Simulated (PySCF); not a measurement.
Gas-phase reaction: N + S → SN

Energies from PySCF (xtb for GFN2), thermal terms from the rigid-rotor harmonic-oscillator model, ideal gas at 1 bar. Table values come from the NASA 1993 polynomials. After a fit of one offset per element over all species, the range-separated, M06-2X, PBE0/def2-QZVP and CCSD(T)/def2-TZVPP enthalpies, where run, lie to one side of the table for SN (+28 kJ/mol): a fault of the table's entry, another state or a shared error of the levels is possible; this was not checked at source. † marks an energy on the PBE0/def2-TZVP geometry and frequencies; other levels use their own. 6-31G* has spherical d functions here. Open shells (unrestricted): N (multiplicity 4), S (multiplicity 3), SN (multiplicity 2). GFN2 has no spin-polarisation term. Spin-orbit splitting is ignored; it lowers the true energy and changes the entropy of S, SN. B3LYP is the form with VWN-RPA correlation. For this reaction the table lies outside the span of B3LYP, M06-2X, PBE0, r2SCAN, ωB97M-V, ωB97X-V in their largest bases here; which side is off was not settled. The table's entry may be an old estimate for SN (not checked at source).

```json
[
 {"level": "table", "ΔH°(298 K), kJ": "-486.1"},
 {"level": "B3LYP/6-31G*", "ΔH°(298 K), kJ": "[?]"},
 {"level": "BLYP/def2-TZVP†", "ΔH°(298 K), kJ": "[?]"},
 {"level": "GFN2-xTB", "ΔH°(298 K), kJ": "-835.3"},
 {"level": "PBE0/def2-SVP†", "ΔH°(298 K), kJ": "[?]"},
 {"level": "PBE0/def2-TZVP", "ΔH°(298 K), kJ": "[?]"},
 {"level": "LDA/def2-TZVP†", "ΔH°(298 K), kJ": "-619.5"},
 {"level": "ωB97X-V/def2-TZVP†", "ΔH°(298 K), kJ": "-473.2"}
]
```

Question: Fill in the missing entries.

Answer: 
- B3LYP/6-31G*, ΔH°(298 K), kJ: -440.8
- BLYP/def2-TZVP†, ΔH°(298 K), kJ: -515.3
- PBE0/def2-SVP†, ΔH°(298 K), kJ: -437.7
- PBE0/def2-TZVP, ΔH°(298 K), kJ: -465.0
